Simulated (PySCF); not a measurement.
C4H5NO2, SMILES N#CCCC(=O)O, GFN2-xTB optimised geometry.

```
12

N      2.33    -2.41     0.01
C      1.93    -1.34     0.00
C      1.42     0.00     0.00
C     -0.11     0.00     0.00
C     -0.65     1.41     0.00
O      0.01     2.41     0.00
O     -1.99     1.42     0.00
H      1.79     0.52    -0.89
H      1.79     0.53     0.88
H     -0.50    -0.51     0.88
H     -0.50    -0.51    -0.88
H     -2.33     2.33     0.00
```

Density from PBE/def2-TZVP run with PySCF at that geometry.

Minimum of the electron density along straight lines between bonded atoms, close to the bond critical point (lines longer than 1.1 times the sum of covalent radii, or with two minima, are not listed):

```csv
bond,length / Å,ρ at the minimum / e bohr⁻³,∇²ρ there / e bohr⁻⁵,position (fraction from the first atom)
N1–C2,1.143,0.502,-0.11,0.65
C2–C3,1.440,0.276,-0.75,0.54
C3–C4,1.531,0.239,-0.56,0.50
C4–C5,1.511,0.257,-0.65,0.48
C5–O6,1.200,0.434,-0.21,0.34
C5–O7,1.337,0.313,-0.66,0.35
C3–H8,1.093,0.277,-0.94,0.65
C3–H9,1.094,0.277,-0.94,0.65
C4–H10,1.093,0.276,-0.93,0.65
C4–H11,1.092,0.277,-0.93,0.65
O7–H12,0.970,0.351,-2.38,0.80
```
